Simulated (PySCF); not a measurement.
Gas-phase reaction: 2 GeBr2 + 5 F2 = 2 GeF3 + 4 BrF

Method: PySCF energies plus ideal-gas RRHO corrections (1 bar). † marks an energy on the PBE0/def2-TZVP geometry and frequencies; other levels use their own. 6-31G* has spherical d functions here. Open shells (unrestricted): GeF3 (multiplicity 2); the rest are closed-shell singlets. B3LYP is the form with VWN-RPA correlation. Br, Ge: all electrons, no relativistic terms. GeF3: computed as isolated molecules; such fragments, hydroxides, amides, oligomers or adducts are transient or little studied in the gas. The harmonic model lacks anharmonicity and excited electronic states, which grow with temperature; levels with a mode under 35 cm⁻¹ are left out. Soft modes under 120 cm⁻¹ make the harmonic entropy rough for GeBr2.

```tsv
level	ΔE electronic, kJ	ΔH°(298 K), kJ	ΔS°(298 K), J/K	ΔG°(600 K), kJ
B3LYP/6-31G*	-1417	-1413	-133	-1334
B3LYP/def2-TZVP†	-1565	-1562	-133	-1483
PBE/def2-SVP	-1397	-1393	-129	-1316
PBE/def2-TZVP†	-1483	-1479	-133	-1400
PBE0/def2-SVP†	-1462	-1458	-133	-1379
PBE0/def2-TZVP	-1558	-1554	-133	-1476
r2SCAN/def2-TZVP†	-1579	-1575	-133	-1496
LDA/def2-TZVP†	-1560	-1557	-133	-1478
ωB97X-V/def2-TZVP†	-1606	-1603	-133	-1524
```
ΔH° is lowest at ωB97X-V/def2-TZVP† and highest at PBE/def2-SVP. No reference value is set beside these.
